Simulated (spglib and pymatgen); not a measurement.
```cif
data_In8Ir4Pr4
_chemical_formula_sum 'Pr4 In8 Ir4'
_space_group_name_H-M_alt 'Cmcm'
_space_group_IT_number 63
_space_group_name_Hall '-C 2c 2'
_cell_length_a 4.41234
_cell_length_b 10.47310
_cell_length_c 8.00072
_cell_angle_alpha 90.000
_cell_angle_beta 90.000
_cell_angle_gamma 90.000
loop_
_space_group_symop_operation_xyz
  'x, y, z'
  '-x, -y, -z'
  '-x, -y, z+1/2'
  'x, y, -z+1/2'
  'x, -y, -z'
  '-x, y, z'
  '-x, y, -z+1/2'
  'x, -y, z+1/2'
  'x+1/2, y+1/2, z'
  '-x+1/2, -y+1/2, -z'
  '-x+1/2, -y+1/2, z+1/2'
  'x+1/2, y+1/2, -z+1/2'
  'x+1/2, -y+1/2, -z'
  '-x+1/2, y+1/2, z'
  '-x+1/2, y+1/2, -z+1/2'
  'x+1/2, -y+1/2, z+1/2'
loop_
_atom_site_label
_atom_site_type_symbol
_atom_site_symmetry_multiplicity
_atom_site_Wyckoff_symbol
_atom_site_fract_x
_atom_site_fract_y
_atom_site_fract_z
_atom_site_occupancy
Pr1 Pr 4 c 0.00000 0.56926 0.25000 1
In1 In 8 f 0.00000 0.14653 0.55151 1
Ir1 Ir 4 c 0.00000 0.28133 0.25000 1
```

### Question
Compute the powder pattern for Cu Kα radiation (λ = 1.54184 Å).

### Answer
Simulated powder pattern, Cu Kα, λ = 1.54184 Å (kinematic, ideal powder, no thermal factors, no anomalous dispersion; the 30 strongest lines at most, above 1 %, up to 2θ = 90°):

```tsv
2θ (°)	I/Imax (%)	hkl
16.93	30	(020)
22.22	15	(002)
24.56	11	(111)
31.37	97	(112)
32.71	12	(130)
34.63	100	(131)
36.09	42	(041)
37.86	18	(023)
39.90	39	(132)
40.45	50	(113)
40.91	49	(200)
41.21	22	(042)
45.34	18	(004)
47.60	20	(133)
48.74	7.8	(043)+(024)
55.68	24	(241)
56.95	11	(223)
57.62	12	(062)
59.46	15	(242)
59.94	7.4	(153)
62.70	14	(204)
65.92	23	(170)
67.84	20	(135)
68.57	9.9	(312)
68.75	10	(045)
70.46	13	(331)
73.06	12	(262)
74.18	8.5	(313)
83.21	12	(245)
83.64	12	(174)
```

The structure is the DFT-relaxed one (GGA, GGA+U or r2SCAN) of Materials Project entry mp-1206065. Analysis: spglib and pymatgen, 0.01 Å.
